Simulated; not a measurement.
# Habitual settings against a tight run: Mg3Sc (P1, 4 atoms in the cell)

Self-consistent single point.

```xyz
4
Lattice="4.5131 0.0000 0.0000 0.0000 4.5131 0.0000 0.0000 0.0000 4.5131" Properties=species:S:1:pos:R:3 pbc="T T T"
Mg     2.2633     2.2608    -0.0186
Mg     0.0105     2.2515     2.2686
Mg     2.2602    -0.0086     2.2605
Sc    -0.0208     0.0094     0.0026
```

Method: PBEsol, harder PAW files (source: dft) made with PBE (plane waves).

Base settings: basis.ecutwfc = 620 eV; kpoints.mp_grid.grid = 7 7 7; hamiltonian.xc = pbesol; hamiltonian.pseudopotentials = {kind: paw, source: dft}; scf.occupations.method = cold; scf.occupations.width = 0.05 eV.

Tight run (finer mesh or higher cutoff; not a proven limit): basis.ecutwfc: 620 eV → 870 eV; kpoints.mp_grid.grid: 7 7 7 → 10 10 10; scf.convergence.dr2_threshold: default (1e-07 eV) → 1e-09 eV. It gave Fermi level (on the code's own zero) 6.46 eV; pressure -0.99 GPa; largest force (vector length) 0.135 eV/Å.

Quick runs, as changes from the base:
- A: the base itself
- B: basis.ecutwfc: 620 eV → 310 eV; kpoints.mp_grid.grid: 7 7 7 → 8 8 8; hamiltonian.xc: pbesol → lda; scf.occupations.method: cold → fermi_dirac; scf.occupations.width: 0.05 eV → 0.272 eV [LDA (PW92)]
- C: basis.ecutwfc: 620 eV → 495 eV; kpoints.mp_grid.grid: 7 7 7 → 6 6 6; scf.occupations.method: cold → fermi_dirac; scf.occupations.width: 0.05 eV → 0.5 eV; scf.convergence.dr2_threshold: default (1e-07 eV) → 0.0001 eV
- D: kpoints.mp_grid.grid: 7 7 7 → 4 4 4
- E: basis.ecutwfc: 620 eV → 435 eV; kpoints.mp_grid.grid: 7 7 7 → 4 4 4; scf.occupations.method: cold → gaussian; scf.occupations.width: 0.05 eV → 0.5 eV; kpoints.mp_grid.shift: default → 0.5 0.5 0.5; scf.convergence.dr2_threshold: default (1e-07 eV) → 0.0001 eV
- F: basis.ecutwfc: 620 eV → 435 eV; kpoints.mp_grid.grid: 7 7 7 → 8 8 8; scf.occupations.method: cold → gaussian; scf.occupations.width: 0.05 eV → 0.272 eV

Energies are extrapolated to zero smearing width, which holds to low order in the width alone.

Dashes: energy of B, another energy zero; time of C, D, E, under 30 s.

† marks runs with another functional, U, potentials or spin treatment: their distance from the tight run is not a convergence error alone.

The count of work is k-points × plane waves × bands × iterations; it is no time. Core times come from one kind of shared machine and are given to one figure; runs under 30 s give none.

Pressures in the table are the program's without its Pulay estimate, at a fixed set of plane waves; the tight run's value above holds the estimate.

The starting cell comes from a database of computed structures (which also holds hypothetical and non-ambient phases and stackings), without a prior relaxation at this level. Its atoms were displaced at random from the sites of space group no. 221.

```csv
run,energy less tight (meV/atom),pressure less tight (GPa),largest miss in a force vector (eV/Å),count of work / tight,core time / tight (rough)
A,-2.7,0.05,0.001,0.18,0.2
B†,–,-142.50,0.044,0.11,0.1
C,-12.3,0.18,0.004,0.077,–
D,6.7,0.03,0.008,0.038,–
E,105.9,-6.13,0.003,0.013,–
F,100.3,-6.18,0.001,0.16,0.2
```

Among the runs at the tight run's level, the energy misses run from 2.7 to 105.9 meV/atom.

Keys are those of the program.
